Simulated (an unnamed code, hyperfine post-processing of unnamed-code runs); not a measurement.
# Reading the 31P spectrum of LiVP2HO8

Calculated values: DFT, PBEsol+U, plane-wave PAW, default files (PAW set soft_2), collinear spin, scalar-relativistic (unnamed code), contact and point-dipole shifts scaled to 340 K with Θ = 0 K (a pure Curie law); spin-only moments, above the ordering temperature.

```xyz
26
Lattice="4.8748 0.0000 0.0000 0.0000 8.0124 0.0000 -1.9413 0.0000 7.2247" Properties=species:S:1:pos:R:3 pbc="T T T"
V     3.1592    8.0000    1.6913
V    -0.2257    3.9938    5.5334
P     2.1084    5.2722    3.5611
P     0.8251    1.2660    3.6636
P    -1.3179    6.7817    7.0940
P     4.2513    2.7755    0.1308
O     1.1615    3.5130    6.5306
O     2.6955    6.6301    3.1502
O     2.0783    1.4098    2.7706
O     1.8338    4.3989    2.3008
O     1.7720    7.5192    0.6942
O    -0.8022    5.3698    6.7643
O     1.0997    0.3927    4.9239
O     0.8552    5.4160    4.4541
O    -1.3870    2.7031    6.3633
O     3.2724    7.5375    5.8124
O     0.2380    2.6239    4.0746
O    -0.2849    0.4563    2.9196
O    -0.3389    3.5313    1.4124
O     4.3205    6.7093    0.8615
O     3.7357    1.3636    0.4604
O     3.2184    4.4625    4.3052
Li   -0.4295    7.0044    4.3663
Li    3.3630    2.9982    2.8584
H     2.0453    0.0928    5.2852
H     0.8882    4.0990    1.9395
```

31P MAS at 4.7 T (81.1 MHz), 20 kHz, 340 K; contact and dipolar shift alone, no orbital or quadrupolar part; lines under 1.5 % of the strongest are left out. NMR lines, with heights relative to the strongest:

```csv
position (ppm),intensity
548.0,1.6
794.6,100
1041.3,1.7
1807.1,1.9
2053.7,99
2300.4,1.9
```

Q: Find the isotropic shifts among the lines and assign them to the P sites.

Sidebands are spaced by 247 ppm (the spinning rate over the resonance of 81.1 MHz). An isotropic line need not be the tallest: it is the area-weighted centre of its own family of sidebands, and the one that stays put when the rate is changed. Isotropic shifts: 795 ppm for atom 3 and the 1 atom equivalent to it (3 V through links of 131° (1), 150° (1) and 162° (1)), reduced anisotropy -107 ppm; 2054 ppm for atom 5 and the 1 atom equivalent to it (3 V through links of 135° (1), 153° (1) and 168° (1)), reduced anisotropy -120 ppm. The families' total areas stand as 1:1; where areas are equal the match rests on the calculation.

Wall times in the study that this comes from, which may hold more runs than are used here (unnamed code, LiVP2HO8, 26 atoms, cutoff 420 eV), all on 4 threads of Intel Xeon Platinum 8259CL at 2.50GHz (Skylake/Cascade Lake), shared host:

| run | level | k-mesh | runs | wall time |
| --- | --- | --- | --- | --- |
| relaxation of atoms and fields at the nuclei | PBEsol+U, spin-polarised | 4×3×3 | 1 | 2.5 min |
| SCF and fields at the nuclei | PBEsol+U, spin-polarised | 5×3×3 | 3 | 68 to 85 s each |
| SCF and fields at the nuclei | LDA+U, spin-polarised | 5×3×3 | 1 | 62 s |
| SCF and fields at the nuclei (altered settings) | PBEsol+U, spin-polarised | 5×3×3 | 1 | 76 s |

[Logs are printed without paths, hosts, clocks, repeated set-up lines and the standing remarks that a program may print on its own settings, such as how far it seeks lower states.]

[Hosts, paths, dates, database ids (printed as entryN), source tags and the programs' standing remarks are cut or masked in the printed files.]
